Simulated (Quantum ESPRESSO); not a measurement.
## Magnetic state of CrPSe3 from several starts

A self-consistent run ends on one state, which hangs on the start. Several orders of CrPSe3 are started in Quantum ESPRESSO and their energies compared.

Calculated with Quantum ESPRESSO 7.5; PBEsol; plane waves with GBRV 1.5 PBEsol potentials, no spin-orbit coupling.

**What experiment says.**

“Incommensurate antiferromagnetic order in weakly frustrated two-dimensional van der Waals insulator CrPSe3” (2022, arxiv:2210.15094) reports for CrPSe3, monoclinic layered MPX3 type, by neutron powder diffraction, Rietveld (polycrystalline, solid-state reaction at 700 C, 25 K): moment (ordered Cr moment in the SDW state) 3.2 μB [Spin-density-wave moment from two magnetic powder peaks; unclear whether amplitude or …].

### Step 1. The structure

The structure is monoclinic, space group C2/m (No. 12). Conventional cell: a = 6.355 Å, b = 10.988 Å, c = 7.012 Å, α = 90.00°, β = 107.50°, γ = 90.00°. Nearest to Cr lie 6 Se at 2.53 to 2.54 Å. P has 1 P at 2.25 Å and 3 Se at 2.34 to 2.36 Å nearest. Nearest to Se lie 1 P at 2.36 Å and 2 Cr at 2.54 Å. Se has 1 P at 2.34 Å and 2 Cr at 2.53 to 2.54 Å nearest. Farther neighbours and most contacts between anions are not listed.

The cell comes from Materials Project 2023-11-01, a database of computed structures, and need not be the stable phase.

### Step 2. Start 1: ferro ++

The signs are those of the starting moments on the seeded atoms, the atoms that are given a moment.

pw.in reads:

```
&CONTROL
  calculation = 'scf'
  prefix = 'pwscf'
  outdir = './tmp'
  pseudo_dir = './pseudo'
  disk_io = 'nowf'
/
&SYSTEM
  ibrav = 0
  nat = 10
  ntyp = 3
  ecutwfc = 40
  ecutrho = 280
  nbnd = 53
  occupations = 'smearing'
  smearing = 'fd'
  degauss = 0.00367493
  nspin = 2
  starting_magnetization(1) = 0.2143
  starting_magnetization(2) = 0
  starting_magnetization(3) = 0
/
&ELECTRONS
  conv_thr = 2d-08
  electron_maxstep = 150
  mixing_beta = 0.3
/
ATOMIC_SPECIES
Cr     51.9961 cr_pbesol_v1.5.uspp.F.UPF
P      30.9738 p_pbesol_v1.5.uspp.F.UPF
Se     78.9710 se_pbesol_v1.uspp.F.UPF
CELL_PARAMETERS angstrom
   3.1774190000   -5.4941940000    0.0000000000
   3.1774190000    5.4941940000    0.0000000000
  -2.1088300000    0.0000000000    6.6871890000
ATOMIC_POSITIONS crystal
Cr      0.3327040000    0.6672960000    0.0000000000
Cr      0.6672960000    0.3327040000    0.0000000000
P       0.0566710000    0.0566710000    0.1683000000
P       0.9433290000    0.9433290000    0.8317000000
Se      0.7116320000    0.7116320000    0.2294150000
Se      0.2883680000    0.2883680000    0.7705850000
Se      0.4403330000    0.0762050000    0.2287720000
Se      0.0762050000    0.4403330000    0.2287720000
Se      0.5596670000    0.9237950000    0.7712280000
Se      0.9237950000    0.5596670000    0.7712280000
K_POINTS automatic
4 4 4 0 0 0
```

Run with:

```
$ OMP_NUM_THREADS=1 mpirun -n 4 pw.x -nk 4 -in pw.in > pw.out
```

Log:

```text
Program PWSCF v.7.5 starts

     Message from routine setup:
     using ibrav=0 with symmetry is DISCOURAGED, use correct ibrav instead

     K-points division:     npool     =       4
     Subspace diagonalization in iterative solution of the eigenvalue problem:

     G-vector sticks info
     --------------------
     sticks:   dense  smooth     PW     G-vecs:    dense   smooth      PW
     Sum        2773    1585    499               124581    53813    9139

     Using Slab Decomposition

     bravais-lattice index     =            0
     lattice parameter (alat)  =      11.9938  a.u.
     unit-cell volume          =    1575.6098 (a.u.)^3
     number of atoms/cell      =           10
     number of atomic types    =            3
     number of electrons       =        74.00
     number of Kohn-Sham states=           53
     kinetic-energy cutoff     =      40.0000  Ry
     charge density cutoff     =     280.0000  Ry
     scf convergence threshold =      2.0E-08
     mixing beta               =       0.3000
     number of iterations used =            8  plain     mixing
     Exchange-correlation= SLA  PW   PSX  PSC
                           (   1   4  10   8   0   0   0)

     celldm(1)=  11.993757  celldm(2)=   0.000000  celldm(3)=   0.000000
     celldm(4)=   0.000000  celldm(5)=   0.000000  celldm(6)=   0.000000

     crystal axes: (cart. coord. in units of alat)
               a(1) = (   0.500631  -0.865661   0.000000 )
               a(2) = (   0.500631   0.865661   0.000000 )
               a(3) = (  -0.332265   0.000000   1.053628 )

     reciprocal axes: (cart. coord. in units 2 pi/alat)
               b(1) = (  0.998739 -0.577594  0.314956 )
               b(2) = (  0.998739  0.577594  0.314956 )
               b(3) = ( -0.000000  0.000000  0.949102 )

     PseudoPot. # 1 for Cr read from file:
     cr_pbesol_v1.5.uspp.F.UPF
     Pseudo is Ultrasoft + core correction, Zval = 14.0
     Generated by new atomic code, or converted to UPF format
     Using radial grid of  857 points,  6 beta functions with:
                l(1) =   0
                l(2) =   0
                l(3) =   1
                l(4) =   1
                l(5) =   2
                l(6) =   2
     Q(r) pseudized with  8 coefficients,  rinner =    0.950   0.950   0.950
                                                       0.950   0.950

     PseudoPot. # 2 for P  read from file:
     p_pbesol_v1.5.uspp.F.UPF
     Pseudo is Ultrasoft + core correction, Zval =  5.0
     Generated by new atomic code, or converted to UPF format
     Using radial grid of  903 points,  6 beta functions with:
                l(1) =   0
                l(2) =   0
                l(3) =   1
                l(4) =   1
                l(5) =   2
                l(6) =   2
     Q(r) pseudized with  8 coefficients,  rinner =    1.300   1.300   1.300
                                                       1.300   1.300

     PseudoPot. # 3 for Se read from file:
     se_pbesol_v1.uspp.F.UPF
     Pseudo is Ultrasoft + core correction, Zval =  6.0
     Generated by new atomic code, or converted to UPF format
     Using radial grid of  877 points,  6 beta functions with:
                l(1) =   0
                l(2) =   0
                l(3) =   1
                l(4) =   1
                l(5) =   2
                l(6) =   2
     Q(r) pseudized with  8 coefficients,  rinner =    1.300   1.300   1.300
                                                       1.300   1.300

     atomic species   valence    mass     pseudopotential
     Cr               14.00    51.99610     Cr( 1.00)
     P                 5.00    30.97380     P ( 1.00)
     Se                6.00    78.97100     Se( 1.00)

     Starting magnetic structure
     atomic species   magnetization
     Cr              0.214
     P               0.000
     Se              0.000

      4 Sym. Ops., with inversion, found

   Cartesian axes

     site n.     atom                  positions (alat units)
         1        Cr     tau(   1) = (   0.5006314   0.2896431   0.0000000  )
         2        Cr     tau(   2) = (   0.5006314  -0.2896431   0.0000000  )
         3        P      tau(   3) = (   0.0008223  -0.0000000   0.1773256  )
         4        P      tau(   4) = (   0.6681751  -0.0000000   0.8763023  )
         5        Se     tau(   5) = (   0.6363040   0.0000000   0.2417180  )
         6        Se     tau(   6) = (   0.0326934  -0.0000000   0.8119098  )
         7        Se     tau(   7) = (   0.1825821  -0.3152112   0.2410405  )
         8        Se     tau(   8) = (   0.1825821   0.3152112   0.2410405  )
         9        Se     tau(   9) = (   0.4864153   0.3152112   0.8125873  )
        10        Se     tau(  10) = (   0.4864153  -0.3152112   0.8125873  )

     number of k points=    24  Fermi-Dirac smearing, width (Ry)=  0.0037
                       cart. coord. in units 2pi/alat
        k(    1) = (   0.0000000   0.0000000   0.0000000), wk =   0.0156250
        k(    2) = (   0.0000000   0.0000000   0.2372754), wk =   0.0312500
        k(    3) = (   0.0000000   0.0000000  -0.4745509), wk =   0.0156250
        k(    4) = (   0.2496847   0.1443984   0.0787390), wk =   0.0625000
        k(    5) = (   0.2496847   0.1443984   0.3160144), wk =   0.0625000
        [... 19 further k-points ...]

     Dense  grid:   124581 G-vectors     FFT dimensions: (  64,  64,  72)

     Smooth grid:    53813 G-vectors     FFT dimensions: (  50,  50,  54)

     Check: negative core charge=   -0.000001
     Generating pointlists ...
     new r_m :   0.1647 (alat units)  1.9756 (a.u.) for type    1
     new r_m :   0.1463 (alat units)  1.7546 (a.u.) for type    2
     new r_m :   0.1524 (alat units)  1.8276 (a.u.) for type    3

     Initial potential from superposition of free atoms

     starting charge      71.9993, renormalised to      74.0000

     negative rho (up, down):  5.286E-04 3.373E-04
     Starting wfcs are   52 randomized atomic wfcs +    1 random wfcs

     Self-consistent Calculation

     iteration #  1     ecut=    40.00 Ry     beta= 0.30
     Davidson diagonalization with overlap
     ethr =  1.00E-02,  avg # of iterations =  4.4

     negative rho (up, down):  0.000E+00 1.350E-03

     total energy              =    -640.93331107 Ry
     estimated scf accuracy    <       2.46826231 Ry

     total magnetization       =     4.59 Bohr mag/cell
     absolute magnetization    =     5.75 Bohr mag/cell

     iteration #  2     ecut=    40.00 Ry     beta= 0.30
     Davidson diagonalization with overlap
     ethr =  3.34E-03,  avg # of iterations =  2.2

     negative rho (up, down):  0.000E+00 1.934E-03

     total energy              =    -640.64530558 Ry
     estimated scf accuracy    <      13.19650006 Ry

     total magnetization       =     1.82 Bohr mag/cell
     absolute magnetization    =     2.20 Bohr mag/cell

     iteration #  3     ecut=    40.00 Ry     beta= 0.30
     Davidson diagonalization with overlap
     ethr =  3.34E-03,  avg # of iterations =  2.0

     negative rho (up, down):  0.000E+00 3.920E-03

     total energy              =    -641.70217920 Ry
     estimated scf accuracy    <       0.14266341 Ry

     total magnetization       =     5.66 Bohr mag/cell
     absolute magnetization    =     6.24 Bohr mag/cell

     [... further iterations left out ...]

     iteration # 11     ecut=    40.00 Ry     beta= 0.30
     Davidson diagonalization with overlap
     ethr =  2.25E-08,  avg # of iterations =  3.7

     negative rho (up, down):  0.000E+00 6.916E-03

     total energy              =    -641.73649468 Ry
     estimated scf accuracy    <       0.00000372 Ry

     total magnetization       =     5.77 Bohr mag/cell
     absolute magnetization    =     6.77 Bohr mag/cell

     iteration # 12     ecut=    40.00 Ry     beta= 0.30
     Davidson diagonalization with overlap
     ethr =  5.03E-09,  avg # of iterations =  3.9

     negative rho (up, down):  0.000E+00 6.914E-03

     total energy              =    -641.73649715 Ry
     estimated scf accuracy    <       0.00000075 Ry

     total magnetization       =     5.77 Bohr mag/cell
     absolute magnetization    =     6.78 Bohr mag/cell

     iteration # 13     ecut=    40.00 Ry     beta= 0.30
     Davidson diagonalization with overlap
     ethr =  1.01E-09,  avg # of iterations =  4.1

     negative rho (up, down):  0.000E+00 6.915E-03

     total energy              =    -641.73649750 Ry
     estimated scf accuracy    <       0.00000003 Ry

     total magnetization       =     5.77 Bohr mag/cell
     absolute magnetization    =     6.78 Bohr mag/cell

     iteration # 14     ecut=    40.00 Ry     beta= 0.30
     Davidson diagonalization with overlap
     ethr =  3.92E-11,  avg # of iterations =  6.5

     negative rho (up, down):  0.000E+00 6.915E-03

     Magnetic moment per site  (integrated on atomic sphere of radius R)
     atom   1 (R=0.165)  charge= 12.1541  magn=  2.7240
     atom   2 (R=0.165)  charge= 12.1541  magn=  2.7240
     atom   3 (R=0.146)  charge=  2.4915  magn=  0.0222
     atom   4 (R=0.146)  charge=  2.4915  magn=  0.0222
     atom   5 (R=0.152)  charge=  3.2656  magn= -0.0471
     atom   6 (R=0.152)  charge=  3.2656  magn= -0.0471
     atom   7 (R=0.152)  charge=  3.2682  magn= -0.0493
     atom   8 (R=0.152)  charge=  3.2682  magn= -0.0493
     atom   9 (R=0.152)  charge=  3.2682  magn= -0.0493
     atom  10 (R=0.152)  charge=  3.2682  magn= -0.0493

     End of self-consistent calculation

     [... lines left out ...]
     the Fermi energy is     6.8255 ev

!    total energy              =    -641.73649766 Ry
     estimated scf accuracy    <          7.4E-09 Ry
     smearing contrib. (-TS)   =      -0.00284015 Ry
     internal energy E=F+TS    =    -641.73365751 Ry

     The total energy is F=E-TS. E is the sum of the following terms:
     one-electron contribution =    -346.70908664 Ry
     hartree contribution      =     199.50379765 Ry
     xc contribution           =    -232.64383135 Ry
     ewald contribution        =    -261.88453718 Ry

     total magnetization       =     5.77 Bohr mag/cell
     absolute magnetization    =     6.78 Bohr mag/cell

     convergence has been achieved in  14 iterations

=------------------------------------------------------------------------------=
   JOB DONE.
=------------------------------------------------------------------------------=
```

Wall time 3.1 min (4 MPI ranks of Arm Neoverse V1, shared host); peak memory 1.2 GiB.

Spin moment in the atom's sphere by atom:

| atom | spin moment in the atom's sphere (μB) |
| --- | --- |
| Cr1 | 2.72 |
| Cr2 | 2.72 |
| P3 | 0.02 |
| P4 | 0.02 |
| Se5 | -0.05 |
| Se6 | -0.05 |
| Se7 | -0.05 |
| Se8 | -0.05 |
| Se9 | -0.05 |
| Se10 | -0.05 |

Numbers from this step:

```yaml
smearing_term_ts: 0.03864 eV
magnetization: 5.769 μB
absolute_magnetization: 6.778 μB
final_state: ferromagnetic
```

Spin density in the ac plane of the conventional cell at fractional y = 0.000, with atoms of P and Se within 0.2 Å of it.

Ten even steps from '_' (-3.52 × 1e-2 e/Å³) to '@' (1.33 × 1e-2 e/Å³), each cell a mean:
```
**######****++++**################**
##%%####**++--::==**##########%%##**
%%@@%%%%%%**::__--++########%%@@%%@@
%%%%%%@@##::==..--****######%%%%%%%%
########++__**++++**########%%##****
####**++**%%%%######################
##**++++**%%%%######################
##******############################
####################################
####################################
##############################****##
########################%%##******##
######################%%%%##++++**##
##****############****####******####
######%%%%######**++--==__..%%%%%%%%
%%@@%%@@%%######**==....++##@@%%%%%%
####%%%%########**==..__--**##%%%%%%
**##%%############**====++**########
**##################**********####**
```
Columns run along a (6.4 Å), rows up along c (7.0 Å), edges of the conventional cell, whose origin can differ from the input's. Atoms in or near the plane, at fractional coordinates: P at (0.06, 0.17), P at (0.94, 0.83), Se at (0.71, 0.23), Se at (0.29, 0.77).

Valence density in the ac plane of the conventional cell at fractional y = 0.000, with atoms of P and Se within 0.2 Å of it. It is the smooth field of the valence electrons, not physical close to the nuclei.

Ten steps, logarithmic in the rise over the least value, from '0' (0.0 e/Å³) to '9' (1.8 e/Å³), each cell a mean:
```
875445555433334578
776667776432235677
677777786432346778
777879776422356778
777779776322356777
667877864212345676
456787653111234454
234565431000122222
123333210000111111
111221000001122221
112211000012444432
333332100135677643
556543211357888765
777654222467777766
767764223577997877
796753223577677777
677643224578877677
877532234566665567
876433344445444567
```
Columns run along a (6.4 Å), rows up along c (7.0 Å), edges of the conventional cell, whose origin can differ from the input's. Atoms in or near the plane, at fractional coordinates: P at (0.06, 0.17), P at (0.94, 0.83), Se at (0.71, 0.23), Se at (0.29, 0.77).

[end of part 1 of 2]

[Logs and program files are shortened in this print: banners, set-up blocks, solver, clock and traceback lines can be left out without a mark of their own.]

[Logs are printed without paths, hosts, clocks, repeated set-up lines and the standing remarks that a program may print on its own settings, such as how far it seeks lower states.]

[Hosts, paths, dates, database ids (printed as entryN), source tags and the programs' standing remarks are cut or masked in the printed files.]

[Where a cell is said to come from a database of computed structures, the database is the Materials Project.]
